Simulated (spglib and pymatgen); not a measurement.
An unreduced description of a crystal follows.

```cif
data_Al7Cu16Ho6
_chemical_formula_sum 'Al7 Cu16 Ho6'
_space_group_name_H-M_alt 'P 1'
_space_group_IT_number 1
_cell_length_a 8.70516
_cell_length_b 8.70516
_cell_length_c 8.70516
_cell_angle_alpha 90.000
_cell_angle_beta 60.000
_cell_angle_gamma 60.000
loop_
_space_group_symop_operation_xyz
  'x, y, z'
loop_
_atom_site_label
_atom_site_type_symbol
_atom_site_fract_x
_atom_site_fract_y
_atom_site_fract_z
_atom_site_occupancy
Al1 Al 0.76179 0.86257 0.46778 1
Al2 Al 0.76179 0.36257 0.46778 1
Al3 Al 0.26179 0.86257 0.96778 1
Al4 Al 0.26179 0.36257 0.46778 1
Al5 Al 0.76179 0.86257 0.96778 1
Al6 Al 0.26179 0.86257 0.46778 1
Al7 Al 0.76179 0.36257 0.96778 1
Cu1 Cu 0.02055 0.98319 0.82964 1
Cu2 Cu 0.60737 0.18978 0.44941 1
Cu3 Cu 0.60737 0.53536 0.79499 1
Cu4 Cu 0.50303 0.74195 0.58840 1
Cu5 Cu 0.50303 0.98319 0.34716 1
Cu6 Cu 0.02055 0.74195 0.58840 1
Cu7 Cu 0.02055 0.22443 0.58840 1
Cu8 Cu 0.91621 0.88094 0.14057 1
Cu9 Cu 0.91621 0.18978 0.14057 1
Cu10 Cu 0.60737 0.18978 0.14057 1
Cu11 Cu 0.02055 0.98319 0.34716 1
Cu12 Cu 0.60737 0.84420 0.79499 1
Cu13 Cu 0.50303 0.50071 0.34716 1
Cu14 Cu 0.91621 0.53536 0.79499 1
Cu15 Cu 0.91621 0.53536 0.48615 1
Cu16 Cu 0.50303 0.74195 0.10592 1
Ho1 Ho 0.26179 0.57211 0.75824 1
Ho2 Ho 0.68087 0.15303 0.75824 1
Ho3 Ho 0.84271 0.57211 0.17732 1
Ho4 Ho 0.26179 0.15303 0.75824 1
Ho5 Ho 0.26179 0.57211 0.17732 1
Ho6 Ho 0.26179 0.15303 0.17732 1
```

Question: Find the space group, the conventional cell and the occupied Wyckoff positions.

Answer: Cubic, point group m-3m, Pearson symbol cF116; the primitive cell holds 29 atoms. Sites, in one of the equivalent choices of origin:

Space group Fm-3m (No. 225); a = b = c = 12.3110 Å, α = β = γ = 90.00°

```tsv
atom	site	symmetry	x	y	z
Ho	24e	4m.m	0.0000	0.0000	0.2905
Al	4a	m-3m	0.0000	0.0000	0.0000
Al	24d	m.mm	0.0000	0.2500	0.2500
Cu	32f	.3m	0.1206	0.1206	0.1206
Cu	32f	.3m	0.3272	0.3272	0.3272
```

The structure is the DFT-relaxed one (GGA, GGA+U or r2SCAN) of Materials Project entry mp-1193845. (spglib and pymatgen; tolerance 0.01 Å.)
